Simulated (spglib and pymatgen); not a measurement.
## TmSb(PbO₃)₂ in C2/c

Space group C2/c (No. 15); a = 10.203 Å, b = 5.850 Å, c = 10.220 Å, α = 90.00°, β = 108.49°, γ = 90.00°

```csv
atom,site,symmetry,x,y,z
Tm,4e,2,0.0000,0.2429,0.7500
Sb,4d,-1,0.2500,0.2500,0.5000
Pb,8f,1,0.1308,0.2393,0.1254
O,8f,1,0.3450,0.0183,0.1184
O,8f,1,0.1510,0.0329,0.3485
O,8f,1,0.0961,0.2136,0.5830
```

### Question
Expand the sites to the full conventional cell.

### Answer
40 atoms, in fractional coordinates:

| atom | x | y | z |
|---|---|---|---|
| Tm | 0.0000 | 0.2429 | 0.7500 |
| Tm | 0.0000 | 0.7571 | 0.2500 |
| Tm | 0.5000 | 0.2571 | 0.2500 |
| Tm | 0.5000 | 0.7429 | 0.7500 |
| Sb | 0.2500 | 0.2500 | 0.5000 |
| Sb | 0.2500 | 0.7500 | 0.0000 |
| Sb | 0.7500 | 0.2500 | 0.0000 |
| Sb | 0.7500 | 0.7500 | 0.5000 |
| Pb | 0.1308 | 0.2393 | 0.1254 |
| Pb | 0.1308 | 0.7607 | 0.6254 |
| Pb | 0.3692 | 0.2607 | 0.8746 |
| Pb | 0.3692 | 0.7393 | 0.3746 |
| Pb | 0.6308 | 0.2607 | 0.6254 |
| Pb | 0.6308 | 0.7393 | 0.1254 |
| Pb | 0.8692 | 0.2393 | 0.3746 |
| Pb | 0.8692 | 0.7607 | 0.8746 |
| O | 0.1550 | 0.4817 | 0.8816 |
| O | 0.1550 | 0.5183 | 0.3816 |
| O | 0.3450 | 0.0183 | 0.1184 |
| O | 0.3450 | 0.9817 | 0.6184 |
| O | 0.6550 | 0.0183 | 0.3816 |
| O | 0.6550 | 0.9817 | 0.8816 |
| O | 0.8450 | 0.4817 | 0.6184 |
| O | 0.8450 | 0.5183 | 0.1184 |
| O | 0.1510 | 0.0329 | 0.3485 |
| O | 0.1510 | 0.9671 | 0.8485 |
| O | 0.3490 | 0.4671 | 0.6515 |
| O | 0.3490 | 0.5329 | 0.1515 |
| O | 0.6510 | 0.4671 | 0.8485 |
| O | 0.6510 | 0.5329 | 0.3485 |
| O | 0.8490 | 0.0329 | 0.1515 |
| O | 0.8490 | 0.9671 | 0.6515 |
| O | 0.0961 | 0.2136 | 0.5830 |
| O | 0.0961 | 0.7864 | 0.0830 |
| O | 0.4039 | 0.2864 | 0.4170 |
| O | 0.4039 | 0.7136 | 0.9170 |
| O | 0.5961 | 0.2864 | 0.0830 |
| O | 0.5961 | 0.7136 | 0.5830 |
| O | 0.9039 | 0.2136 | 0.9170 |
| O | 0.9039 | 0.7864 | 0.4170 |

Coordinates from mp-865526 of the Materials Project (computed, not measured). (spglib and pymatgen; tolerance 0.01 Å.)
